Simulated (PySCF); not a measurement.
Gas-phase reaction: GaNH2 + 2 HF = GaH + NH3 + F2

Energies from PySCF, thermal terms from the rigid-rotor harmonic-oscillator model, ideal gas at 1 bar. † marks an energy on the PBE0/def2-TZVP geometry and frequencies. MP2 and CCSD(T) freeze the core. All species are closed-shell singlets. B3LYP is the form with VWN-RPA correlation. Ga: all electrons, no relativistic terms. GaNH2, GaH: computed as isolated molecules; such fragments, hydroxides, amides, oligomers or adducts are transient or little studied in the gas. MP2 isn't extrapolated to the basis-set limit. CCSD(T) isn't extrapolated to the basis-set limit.

```json
[
 {"level": "B3LYP/def2-TZVP†", "ΔH°(298 K), kJ": "585"},
 {"level": "BLYP/def2-TZVP†", "ΔH°(298 K), kJ": "(withheld)"},
 {"level": "CCSD(T)/def2-SVP†", "ΔH°(298 K), kJ": "(withheld)"},
 {"level": "CCSD(T)/def2-TZVPP†", "ΔH°(298 K), kJ": "614"},
 {"level": "M06-2X/def2-TZVP†", "ΔH°(298 K), kJ": "(withheld)"},
 {"level": "MP2/def2-SVP†", "ΔH°(298 K), kJ": "620"},
 {"level": "PBE0/def2-QZVP†", "ΔH°(298 K), kJ": "611"}
]
```

Task: Some entries are withheld; supply them.

Result: 
- BLYP/def2-TZVP†, ΔH°(298 K), kJ: 560
- CCSD(T)/def2-SVP†, ΔH°(298 K), kJ: 580
- M06-2X/def2-TZVP†, ΔH°(298 K), kJ: 626
